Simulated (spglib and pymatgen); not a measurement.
**Dy3AlNiS7 structure problem**

Space group P6₃ (No. 173); a = b = 9.554 Å, c = 6.197 Å, α = β = 90.00°, γ = 120.00°

| atom | site | symmetry | x | y | z |
|---|---|---|---|---|---|
| Dy | 6c | 1 | 0.1544 | 0.3759 | 0.2280 |
| Al | 2b | 3.. | 0.6667 | 0.3333 | 0.1544 |
| Ni | 2a | 3.. | 0.0000 | 0.0000 | 0.0587 |
| S | 6c | 1 | 0.2306 | 0.1314 | 0.3238 |
| S | 6c | 1 | 0.0890 | 0.5683 | 0.4994 |
| S | 2b | 3.. | 0.3333 | 0.6667 | 0.0162 |

### Question
Compute the powder pattern for Ag Kα radiation (λ = 0.560885 Å).

### Answer
Simulated powder pattern, Ag Kα, λ = 0.560885 Å (kinematic, ideal powder, no thermal factors, no anomalous dispersion; the 30 strongest lines at most, above 1 %, up to 2θ = 30°):

```json
[
 {"2θ (°)": "3.88", "I/Imax (%)": "11", "hkl": "(1 0 -1 0)"},
 {"2θ (°)": "6.48", "I/Imax (%)": "45", "hkl": "(1 0 -1 1)"},
 {"2θ (°)": "7.77", "I/Imax (%)": "11", "hkl": "(2 0 -2 0)"},
 {"2θ (°)": "8.50", "I/Imax (%)": "17", "hkl": "(1 1 -2 1)"},
 {"2θ (°)": "9.35", "I/Imax (%)": "100", "hkl": "(2 0 -2 1)"},
 {"2θ (°)": "10.29", "I/Imax (%)": "33", "hkl": "(1 2 -3 0)+(2 1 -3 0)"},
 {"2θ (°)": "10.39", "I/Imax (%)": "16", "hkl": "(0002)"},
 {"2θ (°)": "11.53", "I/Imax (%)": "10", "hkl": "(1 2 -3 1)+(2 1 -3 1)"},
 {"2θ (°)": "12.39", "I/Imax (%)": "19", "hkl": "(1 1 -2 2)"},
 {"2θ (°)": "12.78", "I/Imax (%)": "37", "hkl": "(3 0 -3 1)"},
 {"2θ (°)": "12.99", "I/Imax (%)": "41", "hkl": "(2 0 -2 2)"},
 {"2θ (°)": "13.49", "I/Imax (%)": "39", "hkl": "(2 2 -4 0)"},
 {"2θ (°)": "14.04", "I/Imax (%)": "11", "hkl": "(1 3 -4 0)+(3 1 -4 0)"},
 {"2θ (°)": "14.64", "I/Imax (%)": "36", "hkl": "(1 2 -3 2)+(2 1 -3 2)"},
 {"2θ (°)": "14.98", "I/Imax (%)": "26", "hkl": "(3 1 -4 1)+(1 3 -4 1)"},
 {"2θ (°)": "15.65", "I/Imax (%)": "9.2", "hkl": "(3 0 -3 2)"},
 {"2θ (°)": "16.44", "I/Imax (%)": "14", "hkl": "(4 0 -4 1)"},
 {"2θ (°)": "17.05", "I/Imax (%)": "14", "hkl": "(2 2 -4 2)"},
 {"2θ (°)": "17.46", "I/Imax (%)": "31", "hkl": "(2 0 -2 3)"},
 {"2θ (°)": "17.49", "I/Imax (%)": "10", "hkl": "(3 1 -4 2)+(1 3 -4 2)"},
 {"2θ (°)": "17.78", "I/Imax (%)": "19", "hkl": "(3 2 -5 1)+(2 3 -5 1)"},
 {"2θ (°)": "18.62", "I/Imax (%)": "25", "hkl": "(1 4 -5 1)+(4 1 -5 1)"},
 {"2θ (°)": "20.71", "I/Imax (%)": "8.2", "hkl": "(1 4 -5 2)+(4 1 -5 2)"},
 {"2θ (°)": "21.05", "I/Imax (%)": "8.7", "hkl": "(3 1 -4 3)+(1 3 -4 3)"},
 {"2θ (°)": "23.15", "I/Imax (%)": "11", "hkl": "(3 2 -5 3)+(2 3 -5 3)"},
 {"2θ (°)": "23.80", "I/Imax (%)": "10", "hkl": "(3 4 -7 0)+(4 3 -7 0)"},
 {"2θ (°)": "23.81", "I/Imax (%)": "11", "hkl": "(1 4 -5 3)+(4 1 -5 3)"},
 {"2θ (°)": "24.16", "I/Imax (%)": "13", "hkl": "(5 1 -6 2)+(1 5 -6 2)"},
 {"2θ (°)": "26.03", "I/Imax (%)": "14", "hkl": "(3 4 -7 2)+(4 3 -7 2)"},
 {"2θ (°)": "26.22", "I/Imax (%)": "15", "hkl": "(1 6 -7 1)+(6 1 -7 1)"}
]
```

Structure: Materials Project mp-1192418, relaxed with DFT. Worked out with spglib and pymatgen to 0.01 Å.
